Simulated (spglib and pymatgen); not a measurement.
The cell below is in an arbitrary setting: basis, origin, orientation and order of atoms are not standard.

```yaml
crystal:
  lattice:
    - [5.97508, 3.11345, -1.89533]
    - [2.14909, -0.30787, -6.65387]
    - [3.22611, 7.71884, -2.99629]
  atoms:
    - { symbol: Hg, position: [0.77085, 0.28819, 0.42194] }
    - { symbol: Hg, position: [0.93752, 0.95486, 0.92194] }
    - { symbol: Sm, position: [0.42839, 0.44573, 0.92194] }
    - { symbol: Sm, position: [0.42839, 0.97310, 0.92194] }
    - { symbol: Sm, position: [0.95576, 0.44573, 0.92194] }
    - { symbol: Sm, position: [0.27997, 0.26994, 0.42194] }
    - { symbol: Sm, position: [0.27997, 0.79731, 0.42194] }
    - { symbol: Sm, position: [0.75260, 0.79731, 0.42194] }
```

**Question.** Determine the space group and list the independent atoms.

**Answer.** Hexagonal, point group 6/mmm, Pearson symbol hP8; the primitive cell holds 8 atoms. Sites, in one of the equivalent choices of origin:

Space group P6₃/mmc (No. 194); a = b = 6.9991 Å, c = 5.4753 Å, α = β = 90.00°, γ = 120.00°

```tsv
atom	site	symmetry	x	y	z
Sm	6h	mm2	0.1758	0.3516	0.2500
Hg	2d	-6m2	0.6667	0.3333	0.2500
```

The structure is the DFT-relaxed one (GGA, GGA+U or r2SCAN) of Materials Project entry mp-980429. (spglib and pymatgen; tolerance 0.01 Å.)
